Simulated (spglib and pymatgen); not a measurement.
## CaHg3 in Cmcm

Space group Cmcm (No. 63); a = 6.5380 Å, b = 12.0086 Å, c = 5.2159 Å, α = β = γ = 90.00°

| atom | site | symmetry | x | y | z |
|---|---|---|---|---|---|
| Ca | 4c | m2m | 0.0000 | 0.6669 | 0.2500 |
| Hg | 8g | ..m | 0.2538 | 0.4185 | 0.2500 |
| Hg | 4c | m2m | 0.0000 | 0.1657 | 0.2500 |

The cell is strained by -3 % along [100]; perpendicular directions and fractional coordinates are kept.

Task: Which space group has the crystal after this change?

Result: Orthorhombic, point group mmm (order 8, from 8), Pearson symbol oS16. Sites in one of the equivalent settings:

Space group Cmcm (No. 63); a = 6.3419 Å, b = 12.0086 Å, c = 5.2159 Å, α = β = γ = 90.00°

| atom | site | symmetry | x | y | z |
|---|---|---|---|---|---|
| Ca | 4c | m2m | 0.0000 | 0.6669 | 0.2500 |
| Hg | 8g | ..m | 0.2538 | 0.4185 | 0.2500 |
| Hg | 4c | m2m | 0.0000 | 0.1657 | 0.2500 |

Coordinates from mp-1091387 of the Materials Project (computed, not measured). Analysis: spglib and pymatgen, 0.01 Å.
